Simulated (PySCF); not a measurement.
Gas-phase reaction: 2 vinylsilane + 2 ethylsilane → 4 CH₃SiH₂ + C₄H₈ (isobutene)

Method: PySCF energies (xtb for GFN2) plus ideal-gas RRHO corrections (1 bar). † marks an energy on the PBE0/def2-TZVP geometry and frequencies; other levels use their own. MP2 freezes the core. 6-31G* has spherical d functions here. Open shells (unrestricted): CH₃SiH₂ (multiplicity 2); the rest are closed-shell singlets. GFN2 has no spin-polarisation term. B3LYP is the form with VWN-RPA correlation. CH₃SiH₂: computed as isolated molecules; such fragments, hydroxides, amides, oligomers or adducts are transient or little studied in the gas. MP2 isn't extrapolated to the basis-set limit; its ΔH°(298 K) is 404.1 kJ in def2-SVP and 424.2 kJ in def2-TZVPP. The harmonic model lacks anharmonicity and excited electronic states, which grow with temperature; levels with a mode under 35 cm⁻¹ are left out. Internal rotation in vinylsilane, ethylsilane, CH₃SiH₂, C₄H₈ (isobutene) is treated as a harmonic vibration of one conformer, which makes the entropy rough.

| level | ΔE electronic, kJ | ΔH°(298 K), kJ | ΔS°(298 K), J/K | ΔG°(2500 K), kJ |
|---|---|---|---|---|
| B3LYP/6-31G* | 390 | 394 | 195 | -61 |
| B3LYP/def2-TZVP† | 400 | 404 | 193 | -48 |
| GFN2-xTB | 547 | 563 | 193 | 132 |
| HF/def2-TZVP† | 300 | 305 | 193 | -148 |
| MP2/def2-TZVPP† | 420 | 424 | 193 | -28 |
| PBE/def2-TZVP† | 368 | 373 | 193 | -80 |
| PBE0/def2-SVP† | 370 | 374 | 193 | -78 |
| ωB97M-V/def2-TZVP† | 448 | 453 | 193 | 0 |
| ωB97X-V/def2-TZVP† | 442 | 446 | 193 | -6 |
ΔH° is lowest at HF/def2-TZVP† and highest at GFN2-xTB. No reference value is set beside these.
